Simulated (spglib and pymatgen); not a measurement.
**Nb₄Co₂N structure problem**

```cif
data_Co32N16Nb64
_chemical_formula_sum 'Nb64 Co32 N16'
_space_group_name_H-M_alt 'Fd-3m :1'
_space_group_IT_number 227
_space_group_name_Hall 'F 4d 2 3 -1d'
_cell_length_a 11.63978
_cell_length_b 11.63978
_cell_length_c 11.63978
_cell_angle_alpha 90.000
_cell_angle_beta 90.000
_cell_angle_gamma 90.000
loop_
_atom_site_label
_atom_site_type_symbol
_atom_site_symmetry_multiplicity
_atom_site_Wyckoff_symbol
_atom_site_fract_x
_atom_site_fract_y
_atom_site_fract_z
_atom_site_occupancy
Nb1 Nb 16 c 0.12500 0.12500 0.12500 1
Nb2 Nb 48 f 0.00000 0.00000 0.31400 1
Co1 Co 32 e 0.32877 0.32877 0.32877 1
N1 N 16 d 0.62500 0.62500 0.62500 1
```

Compute the powder pattern for Co Kα radiation (λ = 1.79026 Å).

Simulated powder pattern, Co Kα, λ = 1.79026 Å (kinematic, ideal powder, no thermal factors, no anomalous dispersion; the 30 strongest lines at most, above 1 %, up to 2θ = 90°):

```csv
2θ (°),I/Imax (%),hkl
15.31,1.1,(111)
30.90,2.2,(222)
39.17,25,(331)
44.26,41,(422)
47.11,100,(511)+(333)
51.57,27,(440)
54.13,2.8,(531)
54.96,7.1,(442)
61.34,10,(622)
64.39,3.1,(444)
66.62,4.8,(551)+(711)
72.41,2.2,(553)+(731)
75.94,1.3,(800)
78.02,9.2,(733)
81.47,39,(822)+(660)
83.52,10,(555)+(751)
84.20,3.0,(662)
86.92,1.6,(840)
88.95,4.2,(753)+(911)
89.63,2.2,(842)
```

The structure is the DFT-relaxed one (GGA, GGA+U or r2SCAN) of Materials Project entry mp-1193905. Worked out with spglib and pymatgen to 0.01 Å.
